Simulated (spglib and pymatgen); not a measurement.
Space group P-62m (No. 189); a = b = 8.1163 Å, c = 4.1371 Å, α = β = 90.00°, γ = 120.00°

```csv
atom,site,symmetry,x,y,z
Er,3g,m2m,0.7631,0.7631,0.5000
Er,3f,m2m,0.0000,0.6027,0.0000
Fe,1a,-62m,0.0000,0.0000,0.0000
Sb,2d,-6..,0.3333,0.6667,0.5000
```

Task: List all atoms of the conventional cell.

Result: 9 atoms, in fractional coordinates:

```
atom       x       y       z
----  ------  ------  ------
Er    0.0000  0.2369  0.5000
Er    0.2369  0.0000  0.5000
Er    0.7631  0.7631  0.5000
Er    0.0000  0.6027  0.0000
Er    0.3973  0.3973  0.0000
Er    0.6027  0.0000  0.0000
Fe    0.0000  0.0000  0.0000
Sb    0.3333  0.6667  0.5000
Sb    0.6667  0.3333  0.5000
```

The structure is the DFT-relaxed one (GGA, GGA+U or r2SCAN) of Materials Project entry mp-1206054. Analysis: spglib and pymatgen, 0.01 Å.
